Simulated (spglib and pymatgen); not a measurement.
**Fe2CoO4 structure problem**

```
CELL_PARAMETERS angstrom
      0.00000     4.22319     4.22319
      4.22319     0.00000     4.22319
      4.22319     4.22319     0.00000
ATOMIC_POSITIONS crystal
  Fe 0.12500 0.12500 0.62500
  Fe 0.12500 0.62500 0.12500
  Fe 0.12500 0.12500 0.12500
  Fe 0.62500 0.12500 0.12500
  Co 0.75000 0.75000 0.75000
  Co 0.50000 0.50000 0.50000
  O  0.36578 0.36578 0.90266
  O  0.88422 0.34734 0.88422
  O  0.36578 0.36578 0.36578
  O  0.34734 0.88422 0.88422
  O  0.36578 0.90266 0.36578
  O  0.88422 0.88422 0.34734
  O  0.90266 0.36578 0.36578
  O  0.88422 0.88422 0.88422
```

Question: Compute the reciprocal basis b1, b2, b3 (a_i·b_j = 2π δ_ij).

Answer: rows in 1/Å:
```
-0.7439   0.7439   0.7439
 0.7439  -0.7439   0.7439
 0.7439   0.7439  -0.7439
```

Zone volume 1.647 Å⁻³.

Question: How many irreducible k-points remain of a Γ-centred 10×10×10 mesh, with time reversal?

Answer: 47 of 1000.

The structure is the DFT-relaxed one (GGA, GGA+U or r2SCAN) of Materials Project entry mp-753222. Analysis: spglib and pymatgen, 0.01 Å.
